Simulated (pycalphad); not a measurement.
All values are pycalphad results on the COST 507 light-alloy database (1999) (1 atm), not direct measurements. These are 1990s assessments: newer ones move some temperatures and phases. Diffusion is slow at the low end, where real alloys seldom reach equilibrium.

Molar enthalpy of Ce-12.5Al (at.%) in equilibrium (SER reference):

```csv
T (°C),H (kJ/mol),phases
927,24.25,liquid
887,22.74,liquid
847,21.22,liquid
807,19.70,liquid
767,18.18,liquid
727,16.66,liquid
687,15.13,liquid
647,13.60,liquid
627,12.84,liquid
607,11.63,liquid + fcc
567,4.40,fcc + AL_CEND3H
547,3.71,fcc + AL_CEND3H
527,3.03,fcc + AL_CEND3H
487,1.68,fcc + AL_CEND3H
447,0.37,fcc + AL_CEND3H
407,-0.93,fcc + AL_CEND3H
367,-2.20,fcc + AL_CEND3H
327,-3.44,fcc + AL_CEND3H
287,-4.66,fcc + AL_CEND3H
247,-6.36,fcc + AL_CEND3L
207,-7.53,fcc + AL_CEND3L
167,-8.69,AL_CEND3L + fcc
127,-9.82,AL_CEND3L + fcc
```

Cooling from 627 °C to 567 °C, across the freezing range, releases 8.4 kJ/mol, or 67.0 J/g. The slope is 38 J/(mol K) in the liquid and 34 J/(mol K) just below the solidus, where it includes any heat of precipitation. Liquidus 621 °C, solidus 584 °C. Changes were sought between steps of 20 K, so a narrower field can be missed.

Database names, with the compositions (at.%) that they take in these runs: AL_CEND3H: Ce 75 Al 25; AL_CEND3L: Ce 75 Al 25.
